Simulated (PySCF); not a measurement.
Gas-phase reaction: GeH₂ + F + H = GeH₃F

Computed with PySCF and rigid-rotor harmonic-oscillator thermochemistry at 1 bar. † marks an energy on the PBE0/def2-TZVP geometry and frequencies; other levels use their own. MP2 and CCSD(T) freeze the core. Open shells (unrestricted): F (multiplicity 2, electronic degeneracy 6), H (multiplicity 2); the rest are closed-shell singlets. Spin-orbit splitting is ignored; it lowers the true energy and changes the entropy of F. Ge: all electrons, no relativistic terms. GeH₂: computed as isolated molecules; such fragments, hydroxides, amides, oligomers or adducts are transient or little studied in the gas. MP2 isn't extrapolated to the basis-set limit; its ΔH°(298 K) is -769.5 kJ in def2-SVP and -806.4 kJ in def2-TZVPP. CCSD(T) isn't extrapolated to the basis-set limit; its ΔH°(298 K) is -737.6 kJ in def2-SVP and -774.7 kJ in def2-TZVPP. The harmonic model lacks anharmonicity and excited electronic states, which grow with temperature; levels with a mode under 35 cm⁻¹ are left out.

```
level                ΔE electronic, kJ  ΔH°(298 K), kJ  ΔS°(298 K), J/K  ΔG°(2000 K), kJ
-------------------  -----------------  --------------  ---------------  ---------------
CCSD(T)/def2-TZVPP†               -802            -775             -244             -267
HF/def2-TZVP†                     -622            -595             -244              -87
MP2/def2-TZVPP†                   -833            -806             -244             -298
PBE/def2-SVP                      -805            -779             -243             -272
PBE/def2-TZVP†                    -803            -777             -244             -268
```
ΔH° is lowest at MP2/def2-TZVPP† and highest at HF/def2-TZVP†. No reference value is set beside these.
